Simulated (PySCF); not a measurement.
Gas-phase reaction: H2S + 2 C2H2 (acetylene) ⇌ (CH3)2S + 2 C

Method: PySCF energies (xtb for GFN2) plus ideal-gas RRHO corrections (1 bar). † marks an energy on the PBE0/def2-TZVP geometry and frequencies; other levels use their own. MP2 and CCSD(T) freeze the core. Open shells (unrestricted): C (multiplicity 3); the rest are closed-shell singlets. GFN2 has no spin-polarisation term. Spin-orbit splitting is ignored; it lowers the true energy and changes the entropy of C. MP2 isn't extrapolated to the basis-set limit. CCSD(T) isn't extrapolated to the basis-set limit.

```json
[
 {"level": "CCSD(T)/def2-SVP†", "ΔH°(298 K), kJ": "910"},
 {"level": "GFN2-xTB", "ΔH°(298 K), kJ": "?"},
 {"level": "M06-2X/def2-TZVP†", "ΔH°(298 K), kJ": "?"},
 {"level": "MP2/def2-SVP†", "ΔH°(298 K), kJ": "958"},
 {"level": "PBE0/def2-QZVP†", "ΔH°(298 K), kJ": "936"},
 {"level": "PBE0/def2-SVP†", "ΔH°(298 K), kJ": "933"},
 {"level": "r2SCAN/def2-TZVP†", "ΔH°(298 K), kJ": "?"}
]
```

Task: Fill in the missing entries.

Result: 
- GFN2-xTB, ΔH°(298 K), kJ: 1360
- M06-2X/def2-TZVP†, ΔH°(298 K), kJ: 946
- r2SCAN/def2-TZVP†, ΔH°(298 K), kJ: 926
